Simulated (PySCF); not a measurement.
Level of theory: B3LYP-D3(BJ)/def2-TZVP (PySCF 2.14.0). Gas-phase values, no solvent. One relaxed conformer stands for a flexible species; it need not be the lowest. B3LYP has the VWN-RPA correlation part, as in Gaussian. Excitations are Tamm–Dancoff values on a coarser integration grid. The basis has no diffuse functions, so Rydberg states are missing or too high.

Reference species (SMILES): `C=O` (neutral, multiplicity 1).

The HOMO–LUMO gap is 6.02 eV. The S1 excitation (TDA) is 4.04 eV and the S1–T1 gap (TDA) comes out as 0.69 eV. The S1 oscillator strength is 0.000.

Changed species: `N#CCC=O` (X = cyanomethyl; the reference has X = H).

Question: What does the change do to the HOMO–LUMO gap, S1 excitation (TDA), S1–T1 gap (TDA) and S1 oscillator strength?

Answer: the HOMO–LUMO gap rises by 0.18 eV, to 6.20 eV; the S1 excitation (TDA) rises by 0.28 eV, to 4.32 eV; the S1–T1 gap (TDA) decreases by 0.06 eV, to 0.63 eV; the S1 oscillator strength is nearly the same.
